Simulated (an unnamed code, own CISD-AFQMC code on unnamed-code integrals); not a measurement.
CHNO, SMILES `N#CO` (charge 0, multiplicity 1).

Cartesian coordinates (Å):
```xyz
4

N      1.5875     0.1308    -0.3177
C      0.4742    -0.0940    -0.1206
O     -0.7561    -0.4144     0.0997
H     -1.3056     0.3776     0.1664
```
Charge 0, spin multiplicity 1.

Frozen-core energies in cc-pVDZ from the unnamed code at a geometry from PBE0-D3(BJ)/def2-TZVP; the HF reference has <S^2> = 0.00 and the T1 diagnostic is 0.014.

```json
[
 {"level": "HF", "energy (Ha)": "-167.74101"},
 {"level": "MP2", "energy (Ha)": "-168.20414"},
 {"level": "CCSD", "energy (Ha)": "-168.21244"}
]
```

Problem. Estimate the energies of CCSD(T), CCSDT, CCSDT(Q), phaseless AFQMC, CISD trial (own CISD-AFQMC code on the unnamed code integrals; ±0.40 mHa) and CCSDTQ, and give each level's difference from CCSDTQ.

Solution. 
```csv
level,energy (Ha),difference from CCSDTQ (mHa)
MP2,-168.20414,26.75
CCSD,-168.21244,18.45
CCSD(T),-168.22896,1.92
CCSDT,-168.22916,1.73
CCSDT(Q),-168.23118,-0.29
"phaseless AFQMC, CISD trial (own CISD-AFQMC code on the unnamed code integrals; ±0.40 mHa)",-168.23095,-0.07
CCSDTQ,-168.23088,0.00
```
